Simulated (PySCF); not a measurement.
Gas-phase reaction: 4 CH₃SiH₃ + C₆H₆ + Si ⇌ 5 (CH₃)₂Si

Energies from PySCF, thermal terms from the rigid-rotor harmonic-oscillator model, ideal gas at 1 bar. † marks an energy on the PBE0/def2-TZVP geometry and frequencies; other levels use their own. 6-31G* has spherical d functions here. Open shells (unrestricted): Si (multiplicity 3, electronic degeneracy 9); the rest are closed-shell singlets. Spin-orbit splitting is ignored; it lowers the true energy and changes the entropy of Si. B3LYP is the form with VWN-RPA correlation. No R ln 2 is added for the mirror-image form of (CH₃)₂Si. (CH₃)₂Si: computed as isolated molecules; such fragments, hydroxides, amides, oligomers or adducts are transient or little studied in the gas. The harmonic model lacks anharmonicity and excited electronic states, which grow with temperature; levels with a mode under 35 cm⁻¹ are left out. Internal rotation in CH₃SiH₃, (CH₃)₂Si is treated as a harmonic vibration of one conformer, which makes the entropy rough.

ΔH° and ΔS° at 298 K: B3LYP/6-31G* 337 kJ, 40 J/K; PBE0/def2-SVP† 349 kJ, 26 J/K; PBE0/def2-TZVP 320 kJ, 26 J/K; ωB97M-V/def2-TZVP† 269 kJ, 26 J/K.

Question: With the heat capacities included, give log10 K (1 bar) at 500, 600, 1000, 1200, 1600 K from B3LYP/6-31G*, PBE0/def2-SVP†, PBE0/def2-TZVP, ωB97M-V/def2-TZVP†.

Answer: 
```csv
T (K),B3LYP/6-31G*,PBE0/def2-SVP†,PBE0/def2-TZVP,ωB97M-V/def2-TZVP†
500,-32.9,-34.8,-31.8,-26.4
600,-27.0,-28.6,-26.1,-21.6
1000,-15.0,-16.2,-14.7,-12.0
1200,-12.0,-13.1,-11.8,-9.6
1600,-8.3,-9.3,-8.3,-6.6
```
